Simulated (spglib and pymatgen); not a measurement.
```cif
data_Ag4Cs8F24Y4
_chemical_formula_sum 'Cs8 Y4 Ag4 F24'
_space_group_name_H-M_alt 'Fm-3m'
_space_group_IT_number 225
_space_group_name_Hall '-F 4 2 3'
_cell_length_a 9.41015
_cell_length_b 9.41015
_cell_length_c 9.41015
_cell_angle_alpha 90.000
_cell_angle_beta 90.000
_cell_angle_gamma 90.000
loop_
_atom_site_label
_atom_site_type_symbol
_atom_site_symmetry_multiplicity
_atom_site_Wyckoff_symbol
_atom_site_fract_x
_atom_site_fract_y
_atom_site_fract_z
_atom_site_occupancy
Cs1 Cs 8 c 0.25000 0.25000 0.25000 1
Y1 Y 4 b 0.50000 0.50000 0.50000 1
Ag1 Ag 4 a 0.00000 0.00000 0.00000 1
F1 F 24 e 0.00000 0.00000 0.26673 1
```

### Question
Do the factor-group analysis of the Γ-point phonons.

### Answer
Point group m-3m, 10 atoms in the primitive cell, 30 modes. Γ = A1g + Eg + T1g + 2T2g + 5T1u + T2u. Acoustic: T1u. IR active: 4T1u. Raman active: A1g + Eg + 2T2g. Silent: T1g + T2u. (Labels as in phonopy's character tables, standard setting.)

Structure: Materials Project mp-1110987, relaxed with DFT. By spglib and pymatgen, symprec 0.01 Å.
